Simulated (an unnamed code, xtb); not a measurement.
One start, two levels: Al(Me)2(NH3), start shape: trigonal planar.

```xyz
13

Al     0.0075    -0.0241     0.0394
C      1.7421    -1.0807     0.2658
H      2.6112    -0.5342    -0.1182
H      1.7122    -2.0189    -0.2961
H      1.9906    -1.3629     1.2969
C     -1.6175    -0.4704     1.1917
H     -1.4185    -1.1718     2.0108
H     -2.4553    -0.8911     0.6200
H     -2.0134     0.4341     1.6644
N     -0.1097     1.6108    -1.4613
H     -0.3153     1.1059    -2.3185
H      0.7384     2.1476    -1.6068
H     -0.8725     2.2556    -1.2879
```
Charge 0, spin multiplicity 2.

With GFN2-xTB as run in xtb the first stationary point (minimum) lies 50.1 kJ/mol below the start; the intended bonds are there, in a shape that is pyramidal, angles summing to 297°; point group Cs.

What does PBE0/def2-TZVP, unrestricted (unnamed code) give from the same start?

The same connectivity: the first stationary point (minimum) lies 123.1 kJ/mol below the start; the intended bonds are there, in a shape that is pyramidal, angles summing to 315°; point group Cs.
Distances (Å): Al1–C2 1.987, Al1–C6 1.987, Al1–N10 2.094, C2–H3 1.095, C2–H4 1.095, C2–H5 1.098, C6–H7 1.095, C6–H8 1.095, C6–H9 1.098, N10–H11 1.015, N10–H12 1.018, N10–H13 1.015; angles (°): C2–Al1–C6 116.9, C2–Al1–N10 99.1, C6–Al1–N10 99.1, Al1–C2–H3 113.4, Al1–C2–H4 110.7, Al1–C2–H5 111.7, H3–C2–H4 106.5, H3–C2–H5 107.7, H4–C2–H5 106.6, Al1–C6–H7 110.7, Al1–C6–H8 113.4, Al1–C6–H9 111.7, H7–C6–H8 106.5, H7–C6–H9 106.6 (the first ones only). GFN2-xTB: This xTB method has no spin polarisation; the multiplicity only sets the occupations.
PBE0: <S²> = 0.75. Bonds are judged by distance (1.2 times the sum of covalent radii, 1.32 for bridging hydrogen, 1.5 where pieces are held stiffly; atoms across a flat four-ring of two O, N, S or halogen bridges, and doubly bridged s-block atoms, are not joined).
